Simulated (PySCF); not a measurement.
Gas-phase reaction: 2 TiCl3NH2 + Cl2 + N2 ⇌ 2 TiCl4 + 4 NH

Method: PySCF energies plus ideal-gas RRHO corrections (1 bar). † marks an energy on the PBE0/def2-TZVP geometry and frequencies; other levels use their own. 6-31G* has spherical d functions here. Open shells (unrestricted): NH (multiplicity 3); the rest are closed-shell singlets. B3LYP is the form with VWN-RPA correlation. TiCl3NH2: computed as isolated molecules; such fragments, hydroxides, amides, oligomers or adducts are transient or little studied in the gas.

HF/def2-TZVP† gives ΔH°(298 K) = 573 kJ.

Task: What do B3LYP/6-31G*, PBE0/def2-TZVP, PBE0/def2-QZVP† give?

Result: B3LYP/6-31G*: 1155 kJ; PBE0/def2-TZVP: 1167 kJ; PBE0/def2-QZVP†: 1167 kJ. For scale, ΔH°(298 K) is 573 kJ at this level, 1223 kJ at ωB97M-V/def2-TZVP†, and runs from 573 to 1494 kJ over the 17 levels computed.
